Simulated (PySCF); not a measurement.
Gas-phase reaction: C₃H₄ (allene) + 5 H ⇌ 3 CH₃

Energies from PySCF, thermal terms from the rigid-rotor harmonic-oscillator model, ideal gas at 1 bar. Table values come from the NASA 1993 polynomials. † marks an energy on the PBE0/def2-TZVP geometry and frequencies. MP2 and CCSD(T) freeze the core. Open shells (unrestricted): H (multiplicity 2), CH₃ (multiplicity 2); the rest are closed-shell singlets. MP2 isn't extrapolated to the basis-set limit. CCSD(T) isn't extrapolated to the basis-set limit.

Levels: a) MP2/def2-TZVPP†; b) M06-2X/def2-TZVP†; c) CCSD(T)/def2-TZVPP†; d) MP2/def2-SVP†.

Problem. Order the levels by the distance of their ΔH°(298 K) from the table for this reaction, closest first.

Solution. c (-3 kJ), b (+26 kJ), a (+64 kJ), d (+97 kJ)

The table gives -840 kJ. The order holds for this reaction alone, and for the 1993 entries, some of which have been revised since.
